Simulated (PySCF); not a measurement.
Gas-phase reaction: 2 SiH3 + Si → 3 SiH2

Computed with PySCF and rigid-rotor harmonic-oscillator thermochemistry at 1 bar. Table values come from the NASA 1993 polynomials. After a fit of one offset per element over all species, the range-separated, M06-2X, PBE0/def2-QZVP and CCSD(T)/def2-TZVPP enthalpies, where run, lie to one side of the table for SiH3 (-20 kJ/mol): a fault of the table's entry, another state or a shared error of the levels is possible; this was not checked at source. 6-31G* has spherical d functions here. Open shells (unrestricted): SiH3 (multiplicity 2), Si (multiplicity 3); the rest are closed-shell singlets. Spin-orbit splitting is ignored; it lowers the true energy and changes the entropy of Si. For this reaction the table lies outside the span of B3LYP, CCSD(T), M06-2X, MP2, PBE0, r2SCAN, ωB97M-V, ωB97X-V in their largest bases here; which side is off was not settled. The table's entry may be an old estimate for SiH3, SiH2 (not checked at source).

HF/6-31G* gives ΔH°(298 K) = 99.9 kJ.

Question: What does PBE/def2-SVP give, and where does the table lie?

Answer: PBE/def2-SVP: -9.1 kJ. Table: -132.7 kJ.
